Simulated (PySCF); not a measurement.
Gas-phase reaction: 2 NH₃ + 2 SiHCl₃ → SiH₂ClNH₂ + SiCl₃NH₂ + 2 HCl

Energies from PySCF, thermal terms from the rigid-rotor harmonic-oscillator model, ideal gas at 1 bar. † marks an energy on the PBE0/def2-TZVP geometry and frequencies; other levels use their own. 6-31G* has spherical d functions here. All species are closed-shell singlets. SiH₂ClNH₂, SiCl₃NH₂: computed as isolated molecules; such fragments, hydroxides, amides, oligomers or adducts are transient or little studied in the gas. The harmonic model lacks anharmonicity and excited electronic states, which grow with temperature; levels with a mode under 35 cm⁻¹ are left out. Internal rotation in SiH₂ClNH₂, SiCl₃NH₂ is treated as a harmonic vibration of one conformer, which makes the entropy rough.

```
level              ΔE electronic, kJ  ΔH°(298 K), kJ  ΔS°(298 K), J/K  ΔG°(1200 K), kJ
-----------------  -----------------  --------------  ---------------  ---------------
BLYP/def2-TZVP†                   68              51               14               21
HF/6-31G*                         63              43               13               12
HF/def2-TZVP†                     57              41               14               10
M06-2X/def2-TZVP†                 58              41               14               11
PBE0/def2-QZVP†                   69              52               14               22
PBE0/def2-SVP†                    58              41               14               11
PBE0/def2-TZVP                    70              53               14               23
r2SCAN/def2-TZVP†                 69              52               14               22
```
ΔH° is lowest at HF/def2-TZVP† and highest at PBE0/def2-TZVP. No reference value is set beside these.
